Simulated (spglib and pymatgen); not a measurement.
Space group P6₃mc (No. 186); a = b = 7.5211 Å, c = 4.8944 Å, α = β = 90.00°, γ = 120.00°

| atom | site | symmetry | x | y | z |
|---|---|---|---|---|---|
| Re | 2b | 3m. | 0.3333 | 0.6667 | 0.0840 |
| Re | 6c | .m. | 0.1228 | 0.2456 | 0.2522 |
| Re | 6c | .m. | 0.5459 | 0.0918 | 0.0499 |
| B | 6c | .m. | 0.3788 | 0.1894 | 0.3405 |

Problem. Compute the powder pattern for Cu Kα1 radiation (λ = 1.54056 Å).

Solution. Simulated powder pattern, Cu Kα1, λ = 1.54056 Å (kinematic, ideal powder, no thermal factors, no anomalous dispersion; the 30 strongest lines at most, above 1 %, up to 2θ = 90°):

```csv
2θ (°),I/Imax (%),hkl
22.71,5.7,(1 0 -1 1)
27.36,2.2,(2 0 -2 0)
33.01,21,(2 0 -2 1)
36.47,30,(2 1 -3 0)
36.69,6.3,(0002)
39.30,42,(1 0 -1 2)
41.00,100,(2 1 -3 1)
41.56,8.5,(3 0 -3 0)
44.11,3.5,(1 1 -2 2)
45.67,32,(3 0 -3 1)
46.37,22,(2 0 -2 2)
48.37,10,(2 2 -4 0)
52.69,3.6,(2 1 -3 2)
54.07,3.5,(3 1 -4 1)
59.81,6.6,(4 0 -4 1)
63.75,9.5,(2 0 -2 3)
65.23,2.8,(3 2 -5 1)
69.00,3.3,(2 1 -3 3)
72.40,20,(3 0 -3 3)
72.50,4.1,(5 0 -5 0)
74.31,24,(3 2 -5 2)
75.45,16,(5 0 -5 1)
75.83,16,(3 3 -6 0)
78.03,3.4,(0004)
79.01,4.0,(3 1 -4 3)
79.66,2.7,(1 0 -1 4)
87.33,3.3,(3 3 -6 2)
88.70,2.3,(3 2 -5 3)
88.93,5.7,(4 2 -6 2)
89.33,2.6,(2 1 -3 4)
```

The structure is the DFT-relaxed one (GGA, GGA+U or r2SCAN) of Materials Project entry mp-1106180. By spglib and pymatgen, symprec 0.01 Å.
